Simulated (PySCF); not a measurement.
Gas-phase reaction: TaOF3 + 2 N + 2 F ⇌ TaF5 + N2O

Method: PySCF energies (xtb for GFN2) plus ideal-gas RRHO corrections (1 bar). † marks an energy on the PBE0/def2-TZVP geometry and frequencies; other levels use their own. MP2 and CCSD(T) freeze the core. Open shells (unrestricted): N (multiplicity 4), F (multiplicity 2); the rest are closed-shell singlets. GFN2 has no spin-polarisation term. Spin-orbit splitting is ignored; it lowers the true energy and changes the entropy of F. B3LYP is the form with VWN-RPA correlation. Ta: scalar-relativistic def2 core potential, no spin-orbit coupling. TaOF3: computed as isolated molecules; such fragments, hydroxides, amides, oligomers or adducts are transient or little studied in the gas. MP2 isn't extrapolated to the basis-set limit. CCSD(T) isn't extrapolated to the basis-set limit. Warning, large T1 diagnostic: TaOF3 (CCSD(T)/def2-SVP†).

```tsv
level	ΔH°(298 K), kJ
B3LYP/def2-TZVP†	-1499
BLYP/def2-TZVP†	-1582
CCSD(T)/def2-SVP†	-1352
GFN2-xTB	…
MP2/def2-TZVPP†	…
r2SCAN/def2-TZVP†	…
LDA/def2-TZVP†	-1934
```

Q: What belongs in the gaps?

A: 
- GFN2-xTB, ΔH°(298 K), kJ: -2480
- MP2/def2-TZVPP†, ΔH°(298 K), kJ: -1505
- r2SCAN/def2-TZVP†, ΔH°(298 K), kJ: -1511
